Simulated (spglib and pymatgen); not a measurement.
# RbSm3F10: a form to analyse

Space group Fm-3m (No. 225); a = b = c = 11.8674 Å, α = β = γ = 90.00°

```tsv
atom	site	symmetry	x	y	z
Rb	8c	-43m	0.2500	0.2500	0.2500
Sm	24e	4m.m	0.0000	0.0000	0.2396
F	48i	m.m2	0.1662	0.1662	0.5000
F	32f	.3m	0.1109	0.1109	0.1109
```

Problem. With the formal charges Rb +1, Sm +3, F -1, give the electrostatic site potentials and the Ewald energy per formula unit.

Solution. Ewald energy -182.20 eV per RbSm3F10 (-17580 kJ/mol). Potentials: Rb (8c) -11.04 V, Sm (24e) -27.24 V, F (48i) 10.21 V, F (32f) 11.73 V (zero of potential: the cell average). This is the point-charge term alone, without repulsion, polarisation or covalency.

Coordinates from mp-1209116 of the Materials Project (computed, not measured). Worked out with spglib and pymatgen to 0.01 Å.
